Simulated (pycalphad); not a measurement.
## Effect of Al content in Ce-Al

Computed with pycalphad from the COST 507 light-alloy database (1999), at 1 atm. These are 1990s assessments: newer ones move some temperatures and phases. Amounts are mole fractions of atoms.

```
alloy              liquidus (°C)  first solid  solidus (°C)             phases at 367 °C
-----------------  -------------  -----------  ------------  ---------------------------
Ce-3.5Al (at.%)              741       BCC_A2           584  FCC_A1 0.86, AL_CEND3H 0.14
Ce-10.49Al (at.%)            653       FCC_A1           584  FCC_A1 0.58, AL_CEND3H 0.42
Ce-13.99Al (at.%)            594       FCC_A1           584  AL_CEND3H 0.56, FCC_A1 0.44
Ce-20.98Al (at.%)     (withheld)   (withheld)           584                   (withheld)
```

Task: What belongs in the gaps?

Result: 
- Ce-20.98Al (at.%), liquidus (°C): 670
- Ce-20.98Al (at.%), first solid: AL_CEND3H
- Ce-20.98Al (at.%), phases at 367 °C: AL_CEND3H 0.84, FCC_A1 0.16

Database names, with the compositions (at.%) that they take in these runs: AL_CEND3H: Ce 75 Al 25. FCC_A1 is fcc; BCC_A2 is bcc.
